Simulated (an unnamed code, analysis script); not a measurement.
# Free-standing square Co monolayer, spacing 2.8 Å: exchange couplings from spin spirals, by hand

Solve by hand for the leading couplings of a free-standing square Co monolayer, spacing 2.8 Å from a few spiral energies, and test them on the rest.

Main program and level: unnamed code; PBE, PAW set soft_1.

## (1) Starting point

The cell holds 1 atom: 1 Co. Cell: a = 2.800 Å, b = 2.800 Å, c = 14.000 Å, α = 90.0°, β = 90.0°, γ = 90.0°. An idealised lattice of chosen spacing, in vacuum. Vacuum lies along c.

## (2) One of the runs

File input.yaml:

```yaml
crystal:
  lattice:
    - [2.8, 0.0, 0.0]
    - [0.0, 2.8, 0.0]
    - [0.0, 0.0, 14.0]
  atoms:
    - { symbol: Co, position: [0.0, 0.0, 0.5], spin: 2.15, spin_axis: [1.0, 0.0, 0.0] }
kpoints:
  mp_grid: { grid: [20, 20, 1] }
hamiltonian:
  xc: pbe
  noncollinear_xc: locally_collinear
  pseudopotentials: { kind: paw, paw: { folder: soft_1 } }
scf:
  occupations: { method: fermi_dirac, width: 0.05 }
  max_iter: 120
  convergence: { dr2_threshold: 1.0e-08 }
  lower_state_search: "off"
basis:
  ecutwfc: 420.0
magnetization:
  noncollinear: true
  spin_spiral: { q: [0.4, 0.4, 0.0] }
checkpoint:
  read: start
```

Started as:

```
dft run input.yaml --threads 1 --pin off --max-ram 2048MiB --backend cpu --events-out ev --progress --plain --runs-dir out
```

Numbers of over 12 decimals in the logs are rounded to 6 here.

Log:

```text
Warning: checkpoint.read: spin treatment differs: saved collinear, current noncollinear; the saved charge density seeds this run and the saved magnetisation is carried along the axis that this deck's starting moments share; the saved density holds an absolute magnetisation of 2.3e0 μB; saved orbitals and DFT+U occupations are not carried; the saved PAW projector densities are carried along that axis
[...]
E_nonlocal   = 442.365997
  E_hartree    = 4543.546605
  E_xc         = -86.748417
  E_vxc        = -111.117676  (∫ρ·V_xc dr)
  E_paw        = -1578.079283  (= ΣΔE_a)
  E_vpaw       = -565.227926  (= ΣTr[D̂ρ^β])
  E_aug_tail   = -0.000017  (compensation charges beyond the density's cutoff)
  E_ewald      = 992.608447
  E_smearing   = -0.021293  (= −TS)
  E_closure    = 0.000000  (closes the sum)
  Σ components = -5123.284893   (vs F -5123.284893, Δ=0.00e0)
[key lines of the parts left out:]
SCF converged after 12 iterations
Magnetization: |M| = 1.9546 μB,  M = (+1.9546, +0.0000, +0.0000) μB
Free energy (F): -5123.284893 eV
Fermi energy:    -1.998471 eV
```

Elapsed: 80 s, on 1 thread of Arm Neoverse V2, shared host; peak memory 0.87 GiB.

## (3) The energies

All runs are this input with another q; energies count from q = 0, for the one Co atom of the cell, with the moments at 90° to the axis. The moment in the atom's sphere stays within 5 % of 2.16 μB.

| q (reciprocal lattice) | E(q) − E(0) (meV) |
| --- | --- |
| (0, 0.1, 0) | 11.62 |
| (0, 0.2, 0) | 33.72 |
| (0, 0.4, 0) | ? |
| (0.4, 0.4, 0) | 145.64 |
| (0.3, 0.3, 0) | 116.21 |
| (0.2, 0.2, 0) | 63.99 |
| (0.1, 0.1, 0) | 22.83 |

Wanted: the energy at q = (0, 0.4, 0).

## (4) The model

With E = −Σ J_ij e_i·e_j over ordered pairs of unit vectors, a spiral of cone angle θ has e_i·e_j = cos²θ + sin²θ cos(2π q·n) for atoms a lattice vector n apart. So E(q) − E(0) = sin²θ Σ_shells J_s c_s(q), with c_s(q) = Σ_n [1 − cos(2π q·n)] over the vectors of shell s; here sin²θ = 1.

The nearest 2 shells of Co: 4 atoms at 2.80 Å and 4 atoms at 3.96 Å.

| q | c_1 | c_2 |
| --- | --- | --- |
| (0, 0.1, 0) | 0.382 | 0.764 |
| (0, 0.2, 0) | 1.382 | 2.764 |
| (0, 0.4, 0) | 3.618 | 7.236 |
| (0.4, 0.4, 0) | 7.236 | 1.382 |
| (0.3, 0.3, 0) | 5.236 | 3.618 |
| (0.2, 0.2, 0) | 2.764 | 3.618 |
| (0.1, 0.1, 0) | 0.764 | 1.382 |

## (5) Solving for the couplings

2 wavevectors fix 2 couplings:

- 7.236 J_1 + 1.382 J_2 = 145.64 meV, at q = (0.4, 0.4, 0)
- 2.764 J_1 + 3.618 J_2 = 63.99 meV, at q = (0.2, 0.2, 0)

The solution is J_1 = 19.6 meV and J_2 = 2.71 meV. The other points test it:

| q | from the model (meV) | computed (meV) |
| --- | --- | --- |
| (0, 0.1, 0) | 9.56 | 11.62 |
| (0, 0.2, 0) | 34.58 | 33.72 |
| (0.3, 0.3, 0) | 112.47 | 116.21 |
| (0.1, 0.1, 0) | 18.72 | 22.83 |

At the withheld point, 3.618 × (19.6) + 7.236 × (2.71) = 90.5 meV.

## (6) An ordering temperature

In mean field, classical unit spins order at k_BT = (2/3) J(q*), where J(q) = J(0) − Σ J_s c_s(q) and q* makes it largest. Here J(0) = 4 × (19.6) + 4 × (2.71) = 89.3 meV. No wavevector on a grid of twelfths raises it, so q* = 0. T = 2 × 89.26 / (3 × 0.08617) = 691 K.

## (7) Summary of results

```yaml
predicted_at_the_withheld_point: 90.5 meV
computed_there: 92.3 meV
j_1: 19.6 meV
j_2: 2.71 meV
mean_field_temperature_by_hand: 691 K
```

In words: The model predicts 90.5 meV at the withheld point, and the run gave 92.3 meV, a miss of 1.2 % of the energy range. The points that fix the couplings were chosen among well-conditioned sets, weighing the miss at the visible test points against simple coefficients; there 2 shells miss by up to 4.1 meV, 2.8 % of the range. A least-squares fit of 4 shells to the points with a result (5 of the path's points have none), r.m.s. miss 1.9 meV, gives J_1 = 19.7 and J_2 = 3.04 meV and 703 K. In a sheet or chain isotropic couplings give no order above 0 K, so this temperature is only a scale. No spin–orbit coupling is included. Energies are free energies at a smearing of 0.05 eV, and with partly filled levels differences shift, at times strongly, as the smearing goes to zero. The cell was taken as built, with atoms unrelaxed. In doubt: the program's search for lower states was switched off, so a lower magnetic state than those reached may exist.

[Logs and program files are shortened in this print: banners, set-up blocks, solver, clock and traceback lines can be left out without a mark of their own.]

[Logs are printed without paths, hosts, clocks, repeated set-up lines and the standing remarks that a program may print on its own settings, such as how far it seeks lower states.]

[Hosts, paths, dates, database ids (printed as entryN), source tags and the programs' standing remarks are cut or masked in the printed files.]
